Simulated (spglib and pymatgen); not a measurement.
## RbGd₂Cl₇ in Pnma

```cif
data_Cl28Gd8Rb4
_chemical_formula_sum 'Rb4 Gd8 Cl28'
_space_group_name_H-M_alt 'Pnma'
_space_group_IT_number 62
_space_group_name_Hall '-P 2ac 2n'
_cell_length_a 13.10057
_cell_length_b 7.02445
_cell_length_c 12.79618
_cell_angle_alpha 90.000
_cell_angle_beta 90.000
_cell_angle_gamma 90.000
loop_
_space_group_symop_operation_xyz
  'x, y, z'
  '-x, -y, -z'
  '-x+1/2, -y, z+1/2'
  'x+1/2, y, -z+1/2'
  'x+1/2, -y+1/2, -z+1/2'
  '-x+1/2, y+1/2, z+1/2'
  '-x, y+1/2, -z'
  'x, -y+1/2, z'
loop_
_atom_site_label
_atom_site_type_symbol
_atom_site_symmetry_multiplicity
_atom_site_Wyckoff_symbol
_atom_site_fract_x
_atom_site_fract_y
_atom_site_fract_z
_atom_site_occupancy
Rb1 Rb 4 c 0.04120 0.25000 0.80480 1
Gd1 Gd 4 c 0.23598 0.25000 0.46009 1
Gd2 Gd 4 c 0.24841 0.25000 0.15676 1
Cl1 Cl 8 d 0.17368 0.00642 0.30652 1
Cl2 Cl 8 d 0.11881 0.01071 0.57920 1
Cl3 Cl 8 d 0.12935 0.00942 0.03906 1
Cl4 Cl 4 c 0.39464 0.25000 0.31192 1
```

Do the factor-group analysis of the Γ-point phonons.

Point group mmm, 40 atoms in the primitive cell, 120 modes. Γ = 17Ag + 13B1g + 17B2g + 13B3g + 13Au + 17B1u + 13B2u + 17B3u. Acoustic: B1u + B2u + B3u. IR active: 16B1u + 12B2u + 16B3u. Raman active: 17Ag + 13B1g + 17B2g + 13B3g. Silent: 13Au. (Labels as in phonopy's character tables, standard setting.)

Structure: Materials Project mp-1209362, relaxed with DFT. By spglib and pymatgen, symprec 0.01 Å.
